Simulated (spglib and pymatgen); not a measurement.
# La2HfSe5 in Pnma

```cif
data_Hf4La8Se20
_chemical_formula_sum 'La8 Hf4 Se20'
_space_group_name_H-M_alt 'Pnma'
_space_group_IT_number 62
_space_group_name_Hall '-P 2ac 2n'
_cell_length_a 12.02685
_cell_length_b 8.55404
_cell_length_c 7.75867
_cell_angle_alpha 90.000
_cell_angle_beta 90.000
_cell_angle_gamma 90.000
loop_
_atom_site_label
_atom_site_type_symbol
_atom_site_symmetry_multiplicity
_atom_site_Wyckoff_symbol
_atom_site_fract_x
_atom_site_fract_y
_atom_site_fract_z
_atom_site_occupancy
La1 La 8 d 0.17200 0.99999 0.05760 1
Hf1 Hf 4 c 0.00865 0.25000 0.57288 1
Se1 Se 8 d 0.42693 0.03497 0.17615 1
Se2 Se 4 c 0.19001 0.25000 0.36046 1
Se3 Se 4 c 0.00577 0.25000 0.94145 1
Se4 Se 4 c 0.20696 0.75000 0.34169 1
```

Task: Decompose the zone-centre vibrations into irreducible representations and say which are IR or Raman active.

Result: Point group mmm, 32 atoms in the primitive cell, 96 modes. Γ = 14Ag + 10B1g + 14B2g + 10B3g + 10Au + 14B1u + 10B2u + 14B3u. Acoustic: B1u + B2u + B3u. IR active: 13B1u + 9B2u + 13B3u. Raman active: 14Ag + 10B1g + 14B2g + 10B3g. Silent: 10Au. (Labels as in phonopy's character tables, standard setting.)

The structure is the DFT-relaxed one (GGA, GGA+U or r2SCAN) of Materials Project entry mp-1197516. Analysis: spglib and pymatgen, 0.01 Å.
